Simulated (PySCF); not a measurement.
Gas-phase reaction: Na2Br2 ⇌ Na2 + Br2

Method: PySCF energies (xtb for GFN2) plus ideal-gas RRHO corrections (1 bar). † marks an energy on the PBE0/def2-TZVP geometry and frequencies; other levels use their own. MP2 and CCSD(T) freeze the core. All species are closed-shell singlets. For Na the outer core is correlated in a valence basis, which is rough. Br: all electrons, no relativistic terms. MP2 isn't extrapolated to the basis-set limit; its ΔH°(298 K) is 688.4 kJ in def2-SVP and 664.0 kJ in def2-TZVPP. CCSD(T) isn't extrapolated to the basis-set limit; its ΔH°(298 K) is 653.3 kJ in def2-SVP and 637.9 kJ in def2-TZVPP. The harmonic model lacks anharmonicity and excited electronic states, which grow with temperature; levels with a mode under 35 cm⁻¹ are left out. Soft modes under 120 cm⁻¹ make the harmonic entropy rough for Na2Br2.

ΔH° and ΔS° at 298 K: CCSD(T)/def2-SVP† 653 kJ, 121 J/K; GFN2-xTB 524 kJ, 106 J/K; MP2/def2-SVP† 688 kJ, 121 J/K; PBE0/def2-TZVP 615 kJ, 121 J/K; r2SCAN/def2-TZVP† 656 kJ, 121 J/K.

Question: With the heat capacities included, give log10 K (1 bar) at 500, 1000, 1200, 1800, 2500 K from CCSD(T)/def2-SVP†, GFN2-xTB, MP2/def2-SVP†, PBE0/def2-TZVP, r2SCAN/def2-TZVP†.

Answer: 
```csv
T (K),CCSD(T)/def2-SVP†,GFN2-xTB,MP2/def2-SVP†,PBE0/def2-TZVP,r2SCAN/def2-TZVP†
500,-62.0,-49.3,-65.6,-58.0,-62.3
1000,-28.0,-22.1,-29.8,-26.0,-28.2
1200,-22.4,-17.6,-23.9,-20.7,-22.5
1800,-13.0,-10.1,-14.0,-11.9,-13.1
2500,-7.8,-6.0,-8.6,-7.0,-7.9
```
